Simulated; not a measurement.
# Al/AlN/Al: predicting the conductance of a thicker barrier

**Method.** Plane waves with PAW datasets, PBE. Interfaces are relaxed in a short slab (with D3(BJ) where the barrier is layered), set between ideal electrode layers that go on as semi-infinite leads, and the zero-bias conductance G at 300 K comes from T(E) on a typed mesh. The error is the largest of the program's estimates from energy step, mesh, the leads' potential steps and neutrality; its separate bound for narrow resonances between the energies solved isn't counted and can be far larger. The lower electrode is Al (fcc 111), the upper Al (fcc 111) and the barrier AlN (rock salt 111), on a net of side 2.878 Å; d is the distance between the electrodes' last planes.

What is known so far:

| planes in the barrier | d (Å) | G (S/m²) | error (%) | lead step (meV) |
| --- | --- | --- | --- | --- |
| 4 | 6.98 | 9.81e13 | 4 | 8 |
| 6 | 9.33 | 1.56e13 | 4 | 8 |
| 8 | 11.68 | 2.67e12 | 4 | 8 |
| 10 | 14.03 | 4.76e11 | 4 | 8 |

Task: A further run has 12 planes, d = 16.38 Å. Fit G ∝ exp(−βd) to the rows shown and predict its conductance.

**Worked fit.** Take y = ln G: 32.22, 30.38, 28.61 and 26.89. The means are d = 10.51 Å and y = 29.52; Σ(Δd Δy) = −20.86 and Σ(Δd)² = 27.61, so the slope is −0.755 Å⁻¹ (β = 0.755 Å⁻¹). At d = 16.38 Å, y = 29.52 − 0.755 × 5.87 = 25.09, or G = 7.85e10 S/m².

What the calculation gave: The run gave 8.43e10 S/m², with an error estimate of 4 % and a lead step of 8 meV. The prediction is 0.931 times that, a miss under 10 %.

Caveats: The interfaces are ideal, one cell wide, strained to a common net and relaxed from one registry with their symmetry kept. PBE's gaps are too small, so true decay constants are likely larger where the Fermi level lies deep in a gap. No spin-orbit coupling, phonons, disorder or image charges enter. The rows shown are chosen by tests on error estimates (under 100 to 120 %), lead steps (under 150 meV, though the program warns over 25), intact interfaces and, for fits, a steady trend in the rows shown; the data set holds 414 series of this kind, and not all pass.

Measured cost of this study's runs, whether or not they are used above (PBE, cutoff 420 eV), all on 4 threads of AMD EPYC (Zen 3), shared host:

| run | formula | atoms | k-mesh | wall time |
| --- | --- | --- | --- | --- |
| cell relaxation | Al | 3 | 18×18×5 | 12 s |
| relaxation of atoms | Al3N | 16 | 12×12×1 | 92 s |
| SCF and transmission | Al9N | 20 | 12×12×1 | 3.4 min |
| SCF and transmission | Al19N3 | 22 | 12×12×1 | 4.2 min |
| SCF and transmission | Al5N | 24 | 12×12×1 | 5.3 min |
| SCF and transmission | Al21N5 | 26 | 12×12×1 | 4.9 min |
| SCF and transmission | Al11N3 | 28 | 12×12×1 | 5.5 min |
